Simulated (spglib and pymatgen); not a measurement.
An unreduced description of a crystal follows.

```xyz
24
Lattice="0.0000 0.0000 -6.0396 -5.1290 8.8836 6.0396 15.3869 -8.8836 0.0000" Properties=species:S:1:pos:R:3 pbc="T T T"
Fe    11.0205    -1.9054     2.8273
Fe     0.7625     4.0171    -0.1925
La     8.5407    -1.0367     0.3219
La     5.4038    -2.2847    -2.6979
La     3.2422     3.1485     3.3417
La     2.7546    -0.1921     0.3219
La    11.5081    -4.4871     0.3219
La    -1.2296     2.3039    -2.6979
Mn     5.8914     1.0559     1.9889
Mn     5.8914     1.0559    -1.0309
S      4.2374     2.3529     0.5526
S      0.4285     0.1617    -4.0666
S      7.5454    -0.2411     3.5724
S      1.0965     1.9501    -1.0467
S     11.3167    -5.7468    -2.4672
S     -2.4094     6.2341     1.9731
S      3.9412     0.2720    -2.4672
S      0.7625     4.0171     2.0454
S     12.9706    -7.0438    -5.4870
S     11.0205    -1.9054    -0.9744
S      7.5145    -3.5438    -1.0467
S      9.3973    -3.2280     1.9731
S      5.5952    -1.0250     0.5526
S     -1.1946     4.7614    -1.0467
```

Task: Determine the space group and list the independent atoms.

Result: Hexagonal, point group 6, Pearson symbol hP24; the primitive cell holds 24 atoms. Sites, in one of the equivalent choices of origin:

Space group P6₃ (No. 173); a = b = 10.2579 Å, c = 6.0396 Å, α = β = 90.00°, γ = 120.00°

| atom | site | symmetry | x | y | z |
|---|---|---|---|---|---|
| La | 6c | 1 | 0.3760 | 0.1405 | 0.2407 |
| Mn | 2a | 3.. | 0.0000 | 0.0000 | 0.0168 |
| Fe | 2b | 3.. | 0.3333 | 0.6667 | 0.1556 |
| S | 2b | 3.. | 0.6667 | 0.3333 | 0.0261 |
| S | 6c | 1 | 0.1007 | 0.5178 | 0.0141 |
| S | 6c | 1 | 0.1460 | 0.2342 | 0.2790 |

Structure: Materials Project mp-18484, relaxed with DFT. (spglib and pymatgen; tolerance 0.01 Å.)
